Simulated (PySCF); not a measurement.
Computed IR spectrum (relative IR intensity) of a molecule C₅H₇N. Coordinates come from a PBE-D3(BJ)/def2-SVP optimisation. The values are those of a single conformer. Calculation: PBE-D3(BJ)/def2-SVP (PySCF 2.14.0). Harmonic, unscaled wavenumbers; measured fundamentals usually lie a few per cent lower.

```csv
ν (cm⁻¹),relative intensity
54,2.7
138,13
208,9.0
562,4.2
651,5.2
737,100
782,22
855,17
950,16
958,2.4
1017,17
1047,9.1
1095,2.3
1198,2.1
1277,6.3
1343,2.5
1363,2.0
1402,15
1420,24
1430,22
1646,53
2262,47
2957,31
2974,78
3027,2.7
3063,50
3074,42
3085,24
3113,6.5
```

Which molecule gave these data?
A. CC1=CC=NC1
B. C#CC/C=N/C
C. C1=CCCN=C1
D. CC/C=C\C#N

D, CC/C=C\C#N
